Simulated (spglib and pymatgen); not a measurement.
Space group Fm-3m (No. 225); a = 8.2279 Å, b = 8.2279 Å, c = 8.2279 Å, α = 90.00°, β = 90.00°, γ = 90.00°

```tsv
atom	site	symmetry	x	y	z
Rb	8c	-43m	0.2500	0.2500	0.2500
Li	4b	m-3m	0.5000	0.5000	0.5000
Al	4a	m-3m	0.0000	0.0000	0.0000
F	24e	4m.m	0.0000	0.0000	0.2258
```

With the formal charges Rb +1, Li +1, Al +3, F -1, give the electrostatic site potentials and the Ewald energy per formula unit.

Ewald energy -99.48 eV per Rb2LiAlF6 (-9599 kJ/mol). Potentials: Rb (8c) -9.37 V, Li (4b) -12.78 V, Al (4a) -31.39 V, F (24e) 12.21 V (zero of potential: the cell average). This is the point-charge term alone, without repulsion, polarisation or covalency.

The structure is the DFT-relaxed one (GGA, GGA+U or r2SCAN) of Materials Project entry mp-1113747. (spglib and pymatgen; tolerance 0.01 Å.)
